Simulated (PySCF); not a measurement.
Gas-phase reaction: 2 SiCl2 + Cl2 + 2 F = 2 SiCl3F

Energies from PySCF (xtb for GFN2), thermal terms from the rigid-rotor harmonic-oscillator model, ideal gas at 1 bar. † marks an energy on the PBE0/def2-TZVP geometry and frequencies; other levels use their own. MP2 and CCSD(T) freeze the core. Open shells (unrestricted): F (multiplicity 2); the rest are closed-shell singlets. GFN2 has no spin-polarisation term. Spin-orbit splitting is ignored; it lowers the true energy and changes the entropy of F. MP2 isn't extrapolated to the basis-set limit. CCSD(T) isn't extrapolated to the basis-set limit.

GFN2-xTB gives ΔH°(298 K) = -1317 kJ.

Problem. What do r2SCAN/def2-TZVP†, MP2/def2-SVP†, CCSD(T)/def2-SVP† give?

Solution. r2SCAN/def2-TZVP†: -1632 kJ; MP2/def2-SVP†: -1620 kJ; CCSD(T)/def2-SVP†: -1506 kJ. For scale, ΔH°(298 K) is -1317 kJ at this level, -1592 kJ at ωB97M-V/def2-TZVP†, and runs from -1771 to -1317 kJ over the 20 levels computed († marks an energy on the PBE0/def2-TZVP geometry).
